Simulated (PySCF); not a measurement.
Computed shifts of a molecule C3H8O2Si, PySCF with PBE/pcSseg-1, GIAO, gas phase, atoms alike by connectivity averaged where their shifts nearly agree, in ppm (number of nuclei): ¹³C: 215.4 (1), 37.2 (1), 36.2 (1). ²⁹Si: -20.0 (1). ¹H: 5.53 (1), 5.40 (1), 3.78 (1), 2.57 (3), 2.43 (2). References: ¹³C against TMS (σ = 182.0 ppm); ¹⁷O against H2O (σ = 334.3 ppm); ²⁹Si against TMS (σ = 335.4 ppm); ¹H against TMS (σ = 31.49 ppm), references at their B3LYP-D3(BJ)/def2-TZVP geometries, non-relativistic. Coordinates come from a PBE0-D3(BJ)/def2-SVP optimisation. One conformer was computed; it need not be the lowest.

Q: Identify the compound among the candidates.
A) C[Si@@H]1OC[C@H]1O
B) CO/C=C/O[SiH3]
C) C[C@H]1OC[Si@@H]1O
D) CC(=O)C[SiH2]O

A: D, CC(=O)C[SiH2]O
